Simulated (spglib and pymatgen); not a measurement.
## Cu$_{8}$SiSe$_{6}$ structure problem

Consider the following.

```cif
data_Cu16Se12Si2
_chemical_formula_sum 'Si2 Cu16 Se12'
_space_group_name_H-M_alt 'P 1'
_space_group_IT_number 1
_cell_length_a 7.30675
_cell_length_b 7.20177
_cell_length_c 10.21774
_cell_angle_alpha 90.000
_cell_angle_beta 90.000
_cell_angle_gamma 90.000
loop_
_space_group_symop_operation_xyz
  'x, y, z'
loop_
_atom_site_label
_atom_site_type_symbol
_atom_site_fract_x
_atom_site_fract_y
_atom_site_fract_z
_atom_site_occupancy
Si1 Si 0.00000 0.74820 0.49200 1
Si2 Si 0.50000 0.25180 0.99200 1
Cu1 Cu 0.30630 0.15850 0.34410 1
Cu2 Cu 0.19370 0.84150 0.84410 1
Cu3 Cu 0.69370 0.15850 0.34410 1
Cu4 Cu 0.80630 0.84150 0.84410 1
Cu5 Cu 0.50000 0.73210 0.03490 1
Cu6 Cu 0.00000 0.26790 0.53490 1
Cu7 Cu 0.50000 0.59370 0.46540 1
Cu8 Cu 0.00000 0.40630 0.96540 1
Cu9 Cu 0.68770 0.51790 0.25150 1
Cu10 Cu 0.81230 0.48210 0.75150 1
Cu11 Cu 0.31230 0.51790 0.25150 1
Cu12 Cu 0.18770 0.48210 0.75150 1
Cu13 Cu 0.21460 0.89440 0.15620 1
Cu14 Cu 0.28540 0.10560 0.65620 1
Cu15 Cu 0.78540 0.89440 0.15620 1
Cu16 Cu 0.71460 0.10560 0.65620 1
Se1 Se 0.76110 0.24850 0.11250 1
Se2 Se 0.73890 0.75150 0.61250 1
Se3 Se 0.23890 0.24850 0.11250 1
Se4 Se 0.26110 0.75150 0.61250 1
Se5 Se 0.50000 0.26600 0.51410 1
Se6 Se 0.00000 0.73400 0.01410 1
Se7 Se 0.50000 0.79940 0.26820 1
Se8 Se 0.00000 0.20060 0.76820 1
Se9 Se 0.50000 0.50380 0.86100 1
Se10 Se 0.00000 0.49620 0.36100 1
Se11 Se 0.50000 0.99530 0.86080 1
Se12 Se 0.00000 0.00470 0.36080 1
```

Q: Find the space group, the conventional cell and the occupied Wyckoff positions.

A: Orthorhombic, point group mm2, Pearson symbol oP30; the primitive cell holds 30 atoms. Sites, in one of the equivalent choices of origin:

Space group Pmn2₁ (No. 31); a = 7.307 Å, b = 7.202 Å, c = 10.218 Å, α = 90.00°, β = 90.00°, γ = 90.00°

| atom | site | symmetry | x | y | z |
|---|---|---|---|---|---|
| Si | 2a | m.. | 0.0000 | 0.7482 | 0.4920 |
| Cu | 4b | 1 | 0.3063 | 0.1585 | 0.3441 |
| Cu | 2a | m.. | 0.0000 | 0.2679 | 0.5349 |
| Cu | 2a | m.. | 0.0000 | 0.4063 | 0.9654 |
| Cu | 4b | 1 | 0.3123 | 0.5179 | 0.2515 |
| Cu | 4b | 1 | 0.2854 | 0.1056 | 0.6562 |
| Se | 4b | 1 | 0.2389 | 0.2485 | 0.1125 |
| Se | 2a | m.. | 0.0000 | 0.7340 | 0.0141 |
| Se | 2a | m.. | 0.0000 | 0.2006 | 0.7682 |
| Se | 2a | m.. | 0.0000 | 0.4962 | 0.3610 |
| Se | 2a | m.. | 0.0000 | 0.0047 | 0.3608 |

Coordinates from mp-10428 of the Materials Project (computed, not measured). (spglib and pymatgen; tolerance 0.01 Å.)
